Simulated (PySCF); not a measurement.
Isomers of CH7B2N. Gas-phase values, no solvent. One relaxed conformer stands for each flexible species; it need not be the lowest. Strings in code marks are SMILES.

Delta-SCF ions had no search for a lower state. Excitations are Tamm–Dancoff values on a coarser integration grid. The basis has no diffuse functions, so Rydberg states are missing or too high.

A: `BB(C)N`
B: `BC(B)N`
C: `NBCB`
D: `N(BC)B` (B–N–B–C torsion 180°)
E: `BN(B)C`
F: `BBCN`

### Question
Rank these by T1 excitation (TDA) (lowest first), as ωB97X-D3(BJ)/def2-TZVP // B3LYP-D3(BJ)/def2-TZVP run with PySCF gives it.

### Answer
A (3.97 eV), F (4.18 eV), B (4.44 eV), C (5.41 eV), E (5.74 eV), D (6.15 eV)
